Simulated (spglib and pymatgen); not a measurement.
# CsFeI₄ structure problem

Space group P2₁/c (No. 14); a = 7.378 Å, b = 18.610 Å, c = 8.463 Å, α = 90.00°, β = 107.73°, γ = 90.00°

```csv
atom,site,symmetry,x,y,z
Cs,4e,1,0.1817,0.3682,0.2979
Fe,4e,1,0.1881,0.6270,0.2971
I,4e,1,0.2704,0.5534,0.0752
I,4e,1,0.1710,0.1527,0.2964
I,4e,1,0.6360,0.2459,0.1513
I,4e,1,0.2717,0.9459,0.0667
```

Q: Which lines does a powder of this crystal give with neutron radiation (λ = 1.5401 Å)?

A: Simulated powder pattern, neutron, λ = 1.5401 Å (kinematic, ideal powder, no thermal factors, coherent scattering alone; the 30 strongest lines at most, above 1 %, up to 2θ = 90°):

```
2θ (°)  I/Imax (%)                  hkl
------  ----------  -------------------
13.45           47                (110)
14.52           83                (021)
14.75           37             (-1 1 1)
19.05           38                (040)
19.68           31                (111)
21.80           36             (-1 0 2)
22.03           36          (002)+(041)
22.90           55                (140)
23.82           43             (-1 2 2)
24.03           31                (022)
25.32          100                (200)
26.15           31             (-1 3 2)
26.34           41          (032)+(051)
27.08           83                (150)
29.11           59             (-1 4 2)
29.28           62                (042)
29.74           36             (-2 2 2)
30.26           37                (122)
42.69           84             (-1 0 4)
42.90           69             (-3 4 2)
43.19           69                (340)
43.52           71                (242)
44.82           59             (-1 8 2)
44.94           50                (082)
61.77           40             (-4 4 4)
62.93           35                (244)
66.89           36            (-1 10 4)
72.40           31  (-4 10 2)+(-3 10 4)
77.56           33             (-6 0 2)
78.51           33                (502)
```

Coordinates from mp-568620 of the Materials Project (computed, not measured). By spglib and pymatgen, symprec 0.01 Å.
